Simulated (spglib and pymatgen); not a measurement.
DyZnGa in P6₃/mmc

Space group P6₃/mmc (No. 194); a = b = 4.3543 Å, c = 7.2454 Å, α = β = 90.00°, γ = 120.00°

```json
[
 {"atom": "Dy", "site": "2a", "symmetry": "-3m.", "x": "0.0000", "y": "0.0000", "z": "0.0000"},
 {"atom": "Zn", "site": "2d", "symmetry": "-6m2", "x": "0.6667", "y": "0.3333", "z": "0.2500"},
 {"atom": "Ga", "site": "2c", "symmetry": "-6m2", "x": "0.3333", "y": "0.6667", "z": "0.2500"}
]
```

The cell is strained by +2 % along [100]; perpendicular directions and fractional coordinates are kept.

**Question.** Give the symmetry of the changed crystal and its independent sites.

**Answer.** Orthorhombic, point group mmm (order 8, from 24), Pearson symbol oS12. Geometry alone; nothing is said of energy. Sites in one of the equivalent settings:

Space group Cmcm (No. 63); a = 4.4414 Å, b = 7.5419 Å, c = 7.2454 Å, α = β = γ = 90.00°

| atom | site | symmetry | x | y | z |
|---|---|---|---|---|---|
| Dy | 4a | 2/m.. | 0.0000 | 0.0000 | 0.0000 |
| Zn | 4c | m2m | 0.0000 | 0.6667 | 0.2500 |
| Ga | 4c | m2m | 0.0000 | 0.3333 | 0.2500 |

Structure: Materials Project mp-1018682, relaxed with DFT. By spglib and pymatgen, symprec 0.01 Å.
